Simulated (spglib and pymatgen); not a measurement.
Space group P2₁/c (No. 14); a = 9.100 Å, b = 14.740 Å, c = 11.758 Å, α = 90.00°, β = 118.28°, γ = 90.00°

```
atom  site  symmetry       x       y       z
----  ----  --------  ------  ------  ------
Rb      4e         1  0.4932  0.3836  0.4317
Rb      4e         1  0.2117  0.3874  0.0261
Rb      4e         1  0.5880  0.1327  0.4058
Rb      4e         1  0.0157  0.1285  0.0365
Ga      4e         1  0.0005  0.9414  0.2581
Ga      4e         1  0.1415  0.7154  0.2557
As      4e         1  0.1995  0.5546  0.2576
As      4e         1  0.6292  0.3080  0.2145
As      4e         1  0.1062  0.2889  0.2707
As      4e         1  0.7282  0.4639  0.2206
```

Q: Generate every atomic position in the conventional cell.

A: 40 atoms, in fractional coordinates:

```json
[
 {"atom": "Rb", "x": "0.4932", "y": "0.1164", "z": "0.9317"},
 {"atom": "Rb", "x": "0.4932", "y": "0.3836", "z": "0.4317"},
 {"atom": "Rb", "x": "0.5068", "y": "0.6164", "z": "0.5683"},
 {"atom": "Rb", "x": "0.5068", "y": "0.8836", "z": "0.0683"},
 {"atom": "Rb", "x": "0.2117", "y": "0.1126", "z": "0.5261"},
 {"atom": "Rb", "x": "0.2117", "y": "0.3874", "z": "0.0261"},
 {"atom": "Rb", "x": "0.7883", "y": "0.6126", "z": "0.9739"},
 {"atom": "Rb", "x": "0.7883", "y": "0.8874", "z": "0.4739"},
 {"atom": "Rb", "x": "0.4120", "y": "0.6327", "z": "0.0942"},
 {"atom": "Rb", "x": "0.4120", "y": "0.8673", "z": "0.5942"},
 {"atom": "Rb", "x": "0.5880", "y": "0.1327", "z": "0.4058"},
 {"atom": "Rb", "x": "0.5880", "y": "0.3673", "z": "0.9058"},
 {"atom": "Rb", "x": "0.0157", "y": "0.1285", "z": "0.0365"},
 {"atom": "Rb", "x": "0.0157", "y": "0.3715", "z": "0.5365"},
 {"atom": "Rb", "x": "0.9843", "y": "0.6285", "z": "0.4635"},
 {"atom": "Rb", "x": "0.9843", "y": "0.8715", "z": "0.9635"},
 {"atom": "Ga", "x": "0.0005", "y": "0.5586", "z": "0.7581"},
 {"atom": "Ga", "x": "0.0005", "y": "0.9414", "z": "0.2581"},
 {"atom": "Ga", "x": "0.9995", "y": "0.0586", "z": "0.7419"},
 {"atom": "Ga", "x": "0.9995", "y": "0.4414", "z": "0.2419"},
 {"atom": "Ga", "x": "0.1415", "y": "0.7154", "z": "0.2557"},
 {"atom": "Ga", "x": "0.1415", "y": "0.7846", "z": "0.7557"},
 {"atom": "Ga", "x": "0.8585", "y": "0.2154", "z": "0.2443"},
 {"atom": "Ga", "x": "0.8585", "y": "0.2846", "z": "0.7443"},
 {"atom": "As", "x": "0.1995", "y": "0.5546", "z": "0.2576"},
 {"atom": "As", "x": "0.1995", "y": "0.9454", "z": "0.7576"},
 {"atom": "As", "x": "0.8005", "y": "0.0546", "z": "0.2424"},
 {"atom": "As", "x": "0.8005", "y": "0.4454", "z": "0.7424"},
 {"atom": "As", "x": "0.3708", "y": "0.6920", "z": "0.7855"},
 {"atom": "As", "x": "0.3708", "y": "0.8080", "z": "0.2855"},
 {"atom": "As", "x": "0.6292", "y": "0.1920", "z": "0.7145"},
 {"atom": "As", "x": "0.6292", "y": "0.3080", "z": "0.2145"},
 {"atom": "As", "x": "0.1062", "y": "0.2111", "z": "0.7707"},
 {"atom": "As", "x": "0.1062", "y": "0.2889", "z": "0.2707"},
 {"atom": "As", "x": "0.8938", "y": "0.7111", "z": "0.7293"},
 {"atom": "As", "x": "0.8938", "y": "0.7889", "z": "0.2293"},
 {"atom": "As", "x": "0.2718", "y": "0.5361", "z": "0.7794"},
 {"atom": "As", "x": "0.2718", "y": "0.9639", "z": "0.2794"},
 {"atom": "As", "x": "0.7282", "y": "0.0361", "z": "0.7206"},
 {"atom": "As", "x": "0.7282", "y": "0.4639", "z": "0.2206"}
]
```

The structure is the DFT-relaxed one (GGA, GGA+U or r2SCAN) of Materials Project entry mp-15416. Analysis: spglib and pymatgen, 0.01 Å.
